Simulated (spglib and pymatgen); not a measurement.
Space group P2₁/c (No. 14); a = 5.507 Å, b = 5.652 Å, c = 9.636 Å, α = γ = 90.00°, β = 124.71°

```json
[
 {"atom": "Ca", "site": "4e", "symmetry": "1", "x": "0.2409", "y": "0.9437", "z": "0.2533"},
 {"atom": "Fe", "site": "2b", "symmetry": "-1", "x": "0.5000", "y": "0.5000", "z": "0.5000"},
 {"atom": "W", "site": "2c", "symmetry": "-1", "x": "0.0000", "y": "0.0000", "z": "0.5000"},
 {"atom": "O", "site": "4e", "symmetry": "1", "x": "0.8737", "y": "0.2153", "z": "0.0569"},
 {"atom": "O", "site": "4e", "symmetry": "1", "x": "0.2395", "y": "0.1926", "z": "0.4505"},
 {"atom": "O", "site": "4e", "symmetry": "1", "x": "0.6653", "y": "0.0344", "z": "0.2649"}
]
```

Generate every atomic position in the conventional cell.

20 atoms, in fractional coordinates:

```json
[
 {"atom": "Ca", "x": "0.2409", "y": "0.5563", "z": "0.7533"},
 {"atom": "Ca", "x": "0.2409", "y": "0.9437", "z": "0.2533"},
 {"atom": "Ca", "x": "0.7591", "y": "0.0563", "z": "0.7467"},
 {"atom": "Ca", "x": "0.7591", "y": "0.4437", "z": "0.2467"},
 {"atom": "Fe", "x": "0.5000", "y": "0.0000", "z": "0.0000"},
 {"atom": "Fe", "x": "0.5000", "y": "0.5000", "z": "0.5000"},
 {"atom": "W", "x": "0.0000", "y": "0.0000", "z": "0.5000"},
 {"atom": "W", "x": "0.0000", "y": "0.5000", "z": "0.0000"},
 {"atom": "O", "x": "0.1263", "y": "0.7153", "z": "0.4431"},
 {"atom": "O", "x": "0.1263", "y": "0.7847", "z": "0.9431"},
 {"atom": "O", "x": "0.8737", "y": "0.2153", "z": "0.0569"},
 {"atom": "O", "x": "0.8737", "y": "0.2847", "z": "0.5569"},
 {"atom": "O", "x": "0.2395", "y": "0.1926", "z": "0.4505"},
 {"atom": "O", "x": "0.2395", "y": "0.3074", "z": "0.9505"},
 {"atom": "O", "x": "0.7605", "y": "0.6926", "z": "0.0495"},
 {"atom": "O", "x": "0.7605", "y": "0.8074", "z": "0.5495"},
 {"atom": "O", "x": "0.3347", "y": "0.5344", "z": "0.2351"},
 {"atom": "O", "x": "0.3347", "y": "0.9656", "z": "0.7351"},
 {"atom": "O", "x": "0.6653", "y": "0.0344", "z": "0.2649"},
 {"atom": "O", "x": "0.6653", "y": "0.4656", "z": "0.7649"}
]
```

Structure: Materials Project mp-1275487, relaxed with DFT. Worked out with spglib and pymatgen to 0.01 Å.
